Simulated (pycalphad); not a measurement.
CALPHAD calculation (pycalphad, COST 507 light-alloy database (1999)), 1 atm. The database dates from 1999; later assessments differ in places, in temperatures and in the compounds included. Kinetics are ignored, which matters at the lower temperatures.

# Mg-8.763Al-9.784Cu (wt.%): equilibrium cooling sequence

```tsv
T (°C)	phases above	phases below
575.9	LIQUID	HCP_A3 + LIQUID
514.1	HCP_A3 + LIQUID	HCP_A3 + LAVES_C15 + LIQUID
497.4	HCP_A3 + LAVES_C15 + LIQUID	HCP_A3 + LAVES_C36 + LIQUID
488.9	HCP_A3 + LAVES_C36 + LIQUID	HCP_A3 + LAVES_C36
387.2	HCP_A3 + LAVES_C36	HCP_A3 + LAVES_C36 + QPHASE
```

Changes were sought between steps of 20 K, so a narrower field can be missed.

Database names, with the compositions (at.%) that they take in these runs: LAVES_C36: Al 35-37 Mg 33 Cu 30-32; QPHASE: Al 44 Mg 37 Cu 19. HCP_A3 is hcp.
